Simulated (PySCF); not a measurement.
Gas-phase reaction: GeH2F2 + GeH4 = 2 GeH3 + F2

Energies from PySCF, thermal terms from the rigid-rotor harmonic-oscillator model, ideal gas at 1 bar. † marks an energy on the PBE0/def2-TZVP geometry and frequencies; other levels use their own. MP2 freezes the core. 6-31G* has spherical d functions here. Open shells (unrestricted): GeH3 (multiplicity 2); the rest are closed-shell singlets. B3LYP is the form with VWN-RPA correlation. Ge: all electrons, no relativistic terms. GeH2F2, GeH3: computed as isolated molecules; such fragments, hydroxides, amides, oligomers or adducts are transient or little studied in the gas. MP2 isn't extrapolated to the basis-set limit; its ΔH°(298 K) is 929.1 kJ in def2-SVP and 959.6 kJ in def2-TZVPP. The harmonic model lacks anharmonicity and excited electronic states, which grow with temperature; levels with a mode under 35 cm⁻¹ are left out.

| level | ΔE electronic, kJ | ΔH°(298 K), kJ | ΔS°(298 K), J/K | ΔG°(1600 K), kJ |
|---|---|---|---|---|
| B3LYP/6-31G* | 879 | 865 | 167 | 601 |
| B3LYP/def2-TZVP† | 910 | 896 | 167 | 633 |
| BLYP/def2-TZVP† | 878 | 865 | 167 | 602 |
| HF/6-31G* | 886 | 872 | 168 | 605 |
| MP2/def2-SVP† | 943 | 929 | 167 | 666 |
| PBE0/def2-SVP† | 901 | 887 | 167 | 624 |
| PBE0/def2-TZVP | 911 | 897 | 167 | 634 |
| LDA/def2-TZVP† | 945 | 931 | 167 | 668 |
ΔH° is lowest at BLYP/def2-TZVP† and highest at LDA/def2-TZVP†. No reference value is set beside these.
